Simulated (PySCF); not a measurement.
Gas-phase reaction: SiHCl3 + 2 (CH3)3SiCl ⇌ 2 CH3SiHCl2 + SiHCl + C4H10 (isobutane)

Computed with PySCF and rigid-rotor harmonic-oscillator thermochemistry at 1 bar. † marks an energy on the PBE0/def2-TZVP geometry and frequencies; other levels use their own. MP2 freezes the core. All species are closed-shell singlets. SiHCl: computed as isolated molecules; such fragments, hydroxides, amides, oligomers or adducts are transient or little studied in the gas. MP2 isn't extrapolated to the basis-set limit; its ΔH°(298 K) is 305.2 kJ in def2-SVP and 344.7 kJ in def2-TZVPP. The harmonic model lacks anharmonicity and excited electronic states, which grow with temperature; levels with a mode under 35 cm⁻¹ are left out. Internal rotation in (CH3)3SiCl, CH3SiHCl2, C4H10 (isobutane) is treated as a harmonic vibration of one conformer, which makes the entropy rough.

```
level            ΔE electronic, kJ  ΔH°(298 K), kJ  ΔS°(298 K), J/K  ΔG°(1400 K), kJ
---------------  -----------------  --------------  ---------------  ---------------
HF/def2-TZVP†                  298             292              164               88
MP2/def2-SVP†                  311             305              164              101
MP2/def2-TZVPP†                351             345              164              141
PBE/def2-SVP                   302             295              162               94
PBE0/def2-TZVP                 332             326              164              122
```
ΔH° is lowest at HF/def2-TZVP† and highest at MP2/def2-TZVPP†. No reference value is set beside these.
